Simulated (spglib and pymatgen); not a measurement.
CrSiTe$_{3}$: trigonal, a = 6.8305 Å, b = 6.8305 Å, c = 21.7730 Å, α = 90.00°, β = 90.00°, γ = 120.00°.

Question: Give the spacings of the planes (310) and (1 -1 1) and the angle between them.

Answer: d(310) = 1.641 Å, d(1 -1 1) = 5.708 Å, angle between normals 74.5°; both lie in the zone [1 -3 -4].

Question: Compute d for (3 -2 1) and (113) and their interplanar angle.

Answer: d(3 -2 1) = 2.224 Å, d(113) = 3.090 Å, angle between normals 70.2°; both lie in the zone [-7 -8 5].

Question: Compute d for (111) and (3 0 -2) and their interplanar angle.

Answer: d(111) = 3.374 Å, d(3 0 -2) = 1.940 Å, angle between normals 35.5°; both lie in the zone [-2 5 -3].

Coordinates from mp-3779 of the Materials Project (computed, not measured). By spglib and pymatgen, symprec 0.01 Å.
